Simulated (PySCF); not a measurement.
Gas-phase reaction: 4 GaCl + 3 H2 = 2 GaCl2 + 2 GaH3

Energies from PySCF, thermal terms from the rigid-rotor harmonic-oscillator model, ideal gas at 1 bar. † marks an energy on the PBE0/def2-TZVP geometry and frequencies; other levels use their own. MP2 freezes the core. 6-31G* has spherical d functions here. Open shells (unrestricted): GaCl2 (multiplicity 2); the rest are closed-shell singlets. Ga: all electrons, no relativistic terms. GaCl2, GaH3: computed as isolated molecules; such fragments, hydroxides, amides, oligomers or adducts are transient or little studied in the gas. MP2 isn't extrapolated to the basis-set limit.

ωB97X-V/def2-TZVP† gives ΔH°(298 K) = 192 kJ.

Question: What do MP2/def2-SVP†, LDA/def2-TZVP†, HF/6-31G* give?

Answer: MP2/def2-SVP†: 145 kJ; LDA/def2-TZVP†: 163 kJ; HF/6-31G*: 150 kJ. For scale, ΔH°(298 K) is 192 kJ at this level, 240 kJ at ωB97M-V/def2-TZVP†, and runs from 145 to 341 kJ over the 20 levels computed.
